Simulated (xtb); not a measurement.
xtb input (GFN2-xTB):

```bash
xtb mol.xyz --gfn 2 --ohess tight --chrg 1 --uhf 0
```
mol.xyz:
```
4

Cl    -0.92025735    -1.69593472     0.00575294
Ge     0.14715738    -0.01516191     0.01532969
Cl    -0.93252913     1.74432526    -0.00914060
H      1.72975972     0.02859696    -0.00686116
```

End of the output:

```

    mode    ω/cm⁻¹     T·S(HO)/kcal·mol⁻¹    T·S(FR)/kcal·mol⁻¹   T·S(vib)
   ------------------------------------------------------------------------
       1    134.35    -0.85950 ( 98.12%)    -0.76352 (  1.88%)    -0.85769
   ------------------------------------------------------------------------

   temp. (K)  partition function   enthalpy   heat capacity  entropy
                                   cal/mol     cal/K/mol   cal/K/mol   J/K/mol
 298.15  VIB   3.46                 1089.175      7.352      6.114
         ROT  0.602E+05              888.752      2.981     24.853
         INT  0.208E+06             1977.927     10.333     30.967
         TR   0.168E+28             1481.254      4.968     40.798
         TOT                        3459.1814    15.3010    71.7646   300.2633

       T/K    H(0)-H(T)+PV         H(T)/Eh          T*S/Eh         G(T)/Eh
   ------------------------------------------------------------------------
    298.15    0.551256E-02    0.137763E-01    0.340977E-01   -0.203214E-01
   ------------------------------------------------------------------------

         :::::::::::::::::::::::::::::::::::::::::::::::::::::
         ::                  THERMODYNAMIC                  ::
         :::::::::::::::::::::::::::::::::::::::::::::::::::::
         :: total free energy         -11.177538141888 Eh   ::
         ::.................................................::
         :: total energy              -11.157216704273 Eh   ::
         :: zero point energy           0.008263702263 Eh   ::
         :: G(RRHO) w/o ZPVE           -0.028585139878 Eh   ::
         :: G(RRHO) contrib.           -0.020321437616 Eh   ::
         :::::::::::::::::::::::::::::::::::::::::::::::::::::

optimized geometry written to: xtbopt.xyz

           -------------------------------------------------
          | TOTAL ENERGY              -11.157216704273 Eh   |
          | TOTAL ENTHALPY            -11.143440445598 Eh   |
          | TOTAL FREE ENERGY         -11.177538141888 Eh   |
          | GRADIENT NORM               0.001448443464 Eh/α |
          | HOMO-LUMO GAP               4.533355697352 eV   |
           -------------------------------------------------

------------------------------------------------------------------------
------------------------------------------------------------------------
 total:
 SCF:
 ANC optimizer:
 analytical hessian:
```
